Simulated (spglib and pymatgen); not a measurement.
An unreduced description of a crystal follows.

```
CELL_PARAMETERS angstrom
     11.84831     0.00000     8.17556
     11.84831     5.90714     0.00000
     11.84831     5.90714     8.17556
ATOMIC_POSITIONS crystal
  Mn 0.52976 0.21388 0.62764
  Mn 0.29436 0.97848 0.36304
  Mn 0.77616 0.47848 0.88124
  Mn 0.01156 0.71388 0.14584
  O  0.62716 0.58648 0.52254
  O  0.64396 0.08648 0.50574
  O  0.13426 0.09718 0.52524
  O  0.50276 0.97428 0.91564
  O  0.67876 0.12128 0.97094
  O  0.17786 0.59718 0.48164
  O  0.41736 0.32308 0.24364
  O  0.80316 0.19608 0.11524
  O  0.22456 0.69608 0.69384
  O  0.95636 0.86208 0.20464
  O  0.24476 0.22108 0.14884
  O  0.52256 0.49888 0.37104
  O  0.08136 0.47428 0.33704
  O  0.17166 0.59098 0.98784
  O  0.34956 0.82308 0.31144
  O  0.78336 0.72108 0.61024
  O  0.88856 0.36208 0.27244
  O  0.45396 0.85038 0.69554
  O  0.85196 0.85778 0.79754
  O  0.66196 0.62128 0.98774
  O  0.96136 0.35778 0.68814
  O  0.12806 0.09098 0.03144
  O  0.34456 0.35038 0.80494
  O  0.06116 0.99888 0.83244
  Pb 0.09446 0.49618 0.80794
  Pb 0.21206 0.19138 0.70184
  Pb 0.80446 0.20618 0.59794
  Pb 0.21146 0.70618 0.19094
  Pb 0.79726 0.69138 0.11664
  Pb 0.50866 0.48798 0.90524
  Pb 0.50146 0.99618 0.40094
  Pb 0.09386 0.98798 0.32004
  W  0.52236 0.71678 0.13274
  W  0.28576 0.48018 0.86934
  W  0.02016 0.21678 0.63494
  W  0.78356 0.98018 0.37154
```

Task: Find the space group, the conventional cell and the occupied Wyckoff positions.

Result: Orthorhombic, point group mm2, Pearson symbol oP40; the primitive cell holds 40 atoms. Sites, in one of the equivalent choices of origin:

Space group Pna2₁ (No. 33); a = 11.8483 Å, b = 5.9071 Å, c = 8.1756 Å, α = β = γ = 90.00°

| atom | site | symmetry | x | y | z |
|---|---|---|---|---|---|
| Mn | 4a | 1 | 0.1177 | 0.2591 | 0.1204 |
| Pb | 4a | 1 | 0.1483 | 0.7926 | 0.3769 |
| Pb | 4a | 1 | 0.3550 | 0.2965 | 0.3654 |
| W | 4a | 1 | 0.1183 | 0.2511 | 0.6181 |
| O | 4a | 1 | 0.2695 | 0.4661 | 0.1240 |
| O | 4a | 1 | 0.2463 | 0.9453 | 0.1125 |
| O | 4a | 1 | 0.0174 | 0.4916 | 0.6127 |
| O | 4a | 1 | 0.1389 | 0.2307 | 0.8566 |
| O | 4a | 1 | 0.1391 | 0.2107 | 0.3814 |
| O | 4a | 1 | 0.0031 | 0.0218 | 0.6225 |

Coordinates from mp-1195092 of the Materials Project (computed, not measured). (spglib and pymatgen; tolerance 0.01 Å.)
